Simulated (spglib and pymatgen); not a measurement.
Space group R-3m, hexagonal axes (No. 166); a = b = 3.0151 Å, c = 18.3430 Å, α = β = 90.00°, γ = 120.00°

```json
[
 {"atom": "Cr", "site": "3b", "symmetry": "-3m", "x": "0.0000", "y": "0.0000", "z": "0.5000"},
 {"atom": "Au", "site": "3a", "symmetry": "-3m", "x": "0.0000", "y": "0.0000", "z": "0.0000"},
 {"atom": "O", "site": "6c", "symmetry": "3m", "x": "0.0000", "y": "0.0000", "z": "0.1133"}
]
```

Problem. List all atoms of the conventional cell.

Solution. 12 atoms, in fractional coordinates:

```csv
atom,x,y,z
Cr,0.0000,0.0000,0.5000
Cr,0.3333,0.6667,0.1667
Cr,0.6667,0.3333,0.8333
Au,0.0000,0.0000,0.0000
Au,0.3333,0.6667,0.6667
Au,0.6667,0.3333,0.3333
O,0.0000,0.0000,0.1133
O,0.0000,0.0000,0.8867
O,0.3333,0.6667,0.5534
O,0.3333,0.6667,0.7800
O,0.6667,0.3333,0.2200
O,0.6667,0.3333,0.4466
```

The structure is the DFT-relaxed one (GGA, GGA+U or r2SCAN) of Materials Project entry mp-996996. (spglib and pymatgen; tolerance 0.01 Å.)
